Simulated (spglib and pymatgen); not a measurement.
```cif
data_Te48Y32
_chemical_formula_sum 'Y32 Te48'
_space_group_name_H-M_alt 'Fddd :1'
_space_group_IT_number 70
_space_group_name_Hall 'F 2 2 -1d'
_cell_length_a 8.75768
_cell_length_b 12.34683
_cell_length_c 26.20015
_cell_angle_alpha 90.000
_cell_angle_beta 90.000
_cell_angle_gamma 90.000
loop_
_atom_site_label
_atom_site_type_symbol
_atom_site_symmetry_multiplicity
_atom_site_Wyckoff_symbol
_atom_site_fract_x
_atom_site_fract_y
_atom_site_fract_z
_atom_site_occupancy
Y1 Y 16 g 0.00000 0.00000 0.08311 1
Y2 Y 16 g 0.00000 0.00000 0.25090 1
Te1 Te 16 e 0.24941 0.00000 0.00000 1
Te2 Te 32 h 0.00271 0.24920 0.08254 1
```

### Question
What layers does a cut along (010) meet, and what is the surface unit cell?

### Answer
Surface mesh 8.758 Å × 13.813 Å, angle 108.5°, area 114.73 Å². The stacking repeats (up to a lateral shift) every 6.173 Å. Layers (atoms within 0.1 Å grouped), per mesh:

```
layer  height (Å)   atoms  gap to next (Å)
-----  ----------  ------  ---------------
1            0.01  Te6 Y4             3.09
2            3.10  Te6 Y4             3.09
```

Structure: Materials Project mp-1189791, relaxed with DFT. By spglib and pymatgen, symprec 0.01 Å.
